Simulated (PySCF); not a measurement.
The same gas-phase reaction for F, Cl, Br, I:
- GaF₃ + Ga₂H₆ → 3 GaF + 3 H₂
- GaCl₃ + Ga₂H₆ → 3 GaCl + 3 H₂
- GaBr₃ + Ga₂H₆ → 3 GaBr + 3 H₂
- GaI₃ + Ga₂H₆ → 3 GaI + 3 H₂

Energies from PySCF, thermal terms from the rigid-rotor harmonic-oscillator model, ideal gas at 1 bar. † marks an energy on the PBE0/def2-TZVP geometry and frequencies; other levels use their own. MP2 freezes the core. All species are closed-shell singlets. I: scalar-relativistic def2 core potential, no spin-orbit coupling. Br, Ga: all electrons, no relativistic terms. Ga₂H₆: computed as isolated molecules; such fragments, hydroxides, amides, oligomers or adducts are transient or little studied in the gas. MP2 isn't extrapolated to the basis-set limit.

ΔH°(298 K) in kJ, by level:

```tsv
level	F	Cl	Br	I
ωB97M-V/def2-TZVP†	12.5	?	73.5	92.9
PBE/def2-SVP	29.7	?	76.0	85.3
M06-2X/def2-TZVP†	23.7	68.9	70.8	82.3
r2SCAN/def2-TZVP†	69.1	?	121.3	136.9
MP2/def2-SVP†	102.3	?	145.5	156.8
```

Task: What belongs in the gaps?

Result: 
- ωB97M-V/def2-TZVP†, Cl: 67.6
- PBE/def2-SVP, Cl: 73.0
- r2SCAN/def2-TZVP†, Cl: 117.4
- MP2/def2-SVP†, Cl: 152.4
